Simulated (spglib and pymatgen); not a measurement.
## Y$_{2}$Ni$_{7}$ in R-3m

Space group R-3m, hexagonal axes (No. 166); a = 4.938 Å, b = 4.938 Å, c = 36.107 Å, α = 90.00°, β = 90.00°, γ = 120.00°

```tsv
atom	site	symmetry	x	y	z
Y	6c	3m	0.0000	0.0000	0.0504
Y	6c	3m	0.0000	0.0000	0.1472
Ni	6c	3m	0.0000	0.0000	0.2782
Ni	6c	3m	0.0000	0.0000	0.3883
Ni	18h	.m	0.5004	0.0008	0.1096
Ni	9e	.2/m	0.0000	0.5000	0.0000
Ni	3b	-3m	0.0000	0.0000	0.5000
```

### Question
Do the factor-group analysis of the Γ-point phonons.

### Answer
Point group -3m, 18 atoms in the primitive cell, 54 modes. Γ = 6A1g + A2g + 7Eg + 2A1u + 9A2u + 11Eu. Acoustic: A2u + Eu. IR active: 8A2u + 10Eu. Raman active: 6A1g + 7Eg. Silent: A2g + 2A1u. (Labels as in phonopy's character tables, standard setting.)

The structure is the DFT-relaxed one (GGA, GGA+U or r2SCAN) of Materials Project entry mp-574339. (spglib and pymatgen; tolerance 0.01 Å.)
